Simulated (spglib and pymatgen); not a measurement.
Space group Pm-3m (No. 221); a = b = c = 4.2619 Å, α = β = γ = 90.00°

```csv
atom,site,symmetry,x,y,z
La,1a,m-3m,0.0000,0.0000,0.0000
B,1b,m-3m,0.5000,0.5000,0.5000
Rh,3c,4/mm.m,0.0000,0.5000,0.5000
```

**Question.** Compute the powder pattern for Fe Kα radiation (λ = 1.93735 Å).

**Answer.** Simulated powder pattern, Fe Kα, λ = 1.93735 Å (kinematic, ideal powder, no thermal factors, no anomalous dispersion; the 30 strongest lines at most, above 1 %, up to 2θ = 90°):

```
2θ (°)  d (Å)  I/Imax (%)    hkl
------  -----  ----------  -----
37.50   3.014         1.7  (110)
46.37   2.461         100  (111)
54.08   2.131          51  (200)
80.01   1.507          34  (220)
```

The structure is the DFT-relaxed one (GGA, GGA+U or r2SCAN) of Materials Project entry mp-3088. By spglib and pymatgen, symprec 0.01 Å.
